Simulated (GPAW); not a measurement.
# How 11 slabs and layers screen a field along the normal

A field along the normal induces a dipole p = αE. Dividing α by ε0 and the area gives a length. How does it compare with the thickness of the slab?

Set-up. GPAW 26.7.0, plane waves, PAW setups, PBE, a dipole layer in the vacuum; atoms fixed at places relaxed without an applied field with GPAW; α from a line through fields up to ±0.2 V/Å.

Results:

```
                     slab  outer nuclei apart (Å)  α/(ε0 A) (Å)  difference (Å)  gap on the mesh
                  Ir(100)                    1.76          5.14           +3.38               no
       2H-TiCl2 monolayer                    3.17          4.62           +1.45              yes
      2H-TaSeTe monolayer                    3.50          5.90           +2.41               no
       1T-TiTe2 monolayer                    3.50          6.15           +2.65               no
       2H-ZrBr2 monolayer                    3.66          5.38           +1.73              yes
Cl-SiC-Cl chair monolayer                    4.44          5.60           +1.16              yes
    V2CO2 MXene monolayer                    4.45          5.53           +1.08               no
   W2CCl2 MXene monolayer                    5.45          6.95           +1.50               no
                B/Au(110)                    6.87          9.45           +2.57               no
                 Ti(0001)                   13.87         18.45           +4.58               no
                   K(110)                   22.19         27.75           +5.56               no
```

**Answer.** The polarisable thickness runs from 4.62 to 27.75 Å. In the 8 slabs without a gap it exceeds the distance between the outer nuclei by 1.08 to 5.56 Å; for a full screen half of that is the mean height of the two image planes over the outer atoms. In the 3 gapped layers the excess is +1.16 to +1.73 Å. A dielectric of thickness t gives t(1 − 1/ε). By hand for K(110): a field of 0.1 V/Å induces ε0 × 0.1 V/Å × 27.75 Å = 15.33×10⁻³ e Å per Å² of area, and a potential step of 2.77 V.

**Limits.** This is the electronic response alone; ions that move would add to it in polar layers. A slab counts as gapped where its nearest levels on the mesh lie over 0.4 eV apart, which misjudges narrow gaps and semimetals. Only 1 of the runs were spin-polarised; the others may miss a magnetic state. Spin-polarised runs started from parallel moments; another order may lie lower. Layers with unlike faces were relaxed with their cell in a fully periodic cell without the dipole layer, so their atoms felt a small spurious field. A layer with an odd electron count is metallic without spin polarisation whatever its true state.

Wall times in the study that this comes from, which may hold more runs than are used here (GPAW), on shared hosts:

| run | level | formula | atoms | k-mesh | cutoff | hardware | runs | wall time |
| --- | --- | --- | --- | --- | --- | --- | --- | --- |
| relaxation | PBE | Ir; Ti | 2 to 7 | 12×12 | 400 eV | 1 thread of AMD EPYC 9R45 (Zen 5) | 2 | 45 s to 22 min each |
| whole script | PBE | Ir; Ti | 2 to 7 | 12×12 | 400 eV | 1 thread of AMD EPYC 9R45 (Zen 5) | 16 | 11 s to 7.6 min each |
| relaxation | PBE | various | 3 to 6 | 9×9 to 12×12 | 500 eV to 600 eV | 1 thread of Arm Neoverse V1 | 5 | 3.8 to 81 min each |
| whole script | PBE | various | 3 to 6 | 9×9 to 12×12 | 400 eV to 500 eV | 1 thread of Arm Neoverse V1 | 40 | 20 s to 10 min each |
| relaxation | PBE | TiTe2 | 3 | 9×9 | 600 eV | 1 thread of Intel Xeon Platinum 8488C (Sapphire Rapids) | 1 | 4.3 min |
| whole script | PBE | TiTe2 | 3 | 9×9 | 400 eV | 1 thread of Intel Xeon Platinum 8488C (Sapphire Rapids) | 8 | 20 to 72 s each |
| relaxation | PBE | SiCCl2 | 4 | 12×12 | 600 eV | 1 thread of Intel Xeon Platinum 8581C at 2.30GHz (Emerald Rapids) | 1 | 3.2 min |
| whole script | PBE | SiCCl2 | 4 | 12×12 | 500 eV | 1 thread of Intel Xeon Platinum 8581C at 2.30GHz (Emerald Rapids) | 8 | 19 to 61 s each |
| relaxation | PBE, spin-polarised | V2CO2 | 5 | 12×12 | 600 eV | 1 thread of Arm Neoverse V2 | 1 | 20 min |
| whole script | PBE, spin-polarised | V2CO2 | 5 | 12×12 | 500 eV | 1 thread of Arm Neoverse V2 | 8 | 89 s to 9.7 min each |
| relaxation | PBE | K | 7 | 8×8 | 400 eV | 1 thread of Intel Xeon Platinum 8259CL at 2.50GHz (Skylake/Cascade Lake) | 1 | 9.5 min |
| whole script | PBE | K | 7 | 8×8 | 400 eV | 1 thread of Intel Xeon Platinum 8259CL at 2.50GHz (Skylake/Cascade Lake) | 8 | 5.8 to 16 min each |

[Logs are printed without paths, hosts, clocks, repeated set-up lines and the standing remarks that a program may print on its own settings, such as how far it seeks lower states.]
